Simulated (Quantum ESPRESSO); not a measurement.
Field gradients of ZnSe from the PAW reconstruction of the field gradient on a scalar-relativistic PBE ground state (a modified build of Quantum ESPRESSO, JTH datasets). The input of pw.x:

```
&CONTROL
  calculation = 'scf'
  prefix = 'x'
  pseudo_dir = './pseudo'
  outdir = './out'
  tprnfor = .true.
/
&SYSTEM
  ibrav = 0
  nat = 4
  ntyp = 2
  ecutwfc = 40
  ecutrho = 160
  occupations = 'fixed'
  nbnd = 22
/
&ELECTRONS
  conv_thr = 1e-11
/
ATOMIC_SPECIES
Zn 65.380 Zn.GGA_PBE-JTH.UPF
Se 78.971 Se.GGA_PBE-JTH.UPF
CELL_PARAMETERS angstrom
    3.996840010885     0.000000000000     0.000000000000
   -1.998420005443     3.461364984289     0.000000000000
    0.000000000000     0.000000000000     6.569550000000
ATOMIC_POSITIONS crystal
Zn     0.333333000000     0.666667000000     0.000520000000
Zn     0.666666333333     0.333333666667     0.500520000000
Se     0.333333000000     0.666667000000     0.374480000000
Se     0.666666333333     0.333333666667     0.874480000000
K_POINTS automatic
7 7 4 0 0 0
```
Geometry: a computed entry of the Materials Project; it was not checked against measured cells. It is ZnSe in P6₃mc; whether this form has been observed was not checked. Stability against distortions was not tested.

Vzz is the sum of three terms, each taken along its main axis: the smooth valence density, the ions (nucleus and frozen core) with the augmentation charges of all other spheres, and the all-electron minus smooth density in the atom's own sphere. The split hangs on the datasets.  Cores are frozen. Se had no test against all-electron runs.

```
site             smooth valence density  ions and other spheres  own sphere  Vzz (a.u.)
---------------  ----------------------  ----------------------  ----------  ----------
Se (atoms 3, 4)                  -0.001                   0.003         ___         ___
```

**Question.** What belongs in the gaps?

**Answer.** 
- Se (atoms 3, 4), own sphere: 0.077
- Se (atoms 3, 4), Vzz (a.u.): 0.079
